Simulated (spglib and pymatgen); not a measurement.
```
Sm2HgO4
1.0
    6.89555    -1.86932     0.00000
    6.89555     1.86932     0.00000
   -5.38293     0.00000     8.68073
Sm Hg O
4 2 8
Cartesian
  6.06523   0.00000   3.99313
  2.34294   0.00000   4.68759
 10.50654   0.00000   1.73840
 -2.09837   0.00000   6.94232
  7.70501   0.00000   7.27775
  0.70316   0.00000   1.40298
  9.42323   0.00000   6.24917
 -1.01506   0.00000   2.43156
  4.50250   0.00000   5.67146
  3.90567   0.00000   3.00926
  5.91997   0.00000   8.19391
  2.48820   0.00000   0.48682
  8.51654   0.00000   3.35606
 -0.10837   0.00000   5.32467
```

Q: Compute the reciprocal basis b1, b2, b3 (a_i·b_j = 2π δ_ij).

A: rows in 1/Å:
```
 0.4556  -1.6806   0.2825
 0.4556   1.6806   0.2825
 0.0000   0.0000   0.7238
```

Zone volume 1.108 Å⁻³.

Q: How many irreducible k-points remain of a Γ-centred 10×10×4 mesh, with time reversal?

A: 117 of 400.

The structure is the DFT-relaxed one (GGA, GGA+U or r2SCAN) of Materials Project entry mp-1208895. Worked out with spglib and pymatgen to 0.01 Å.
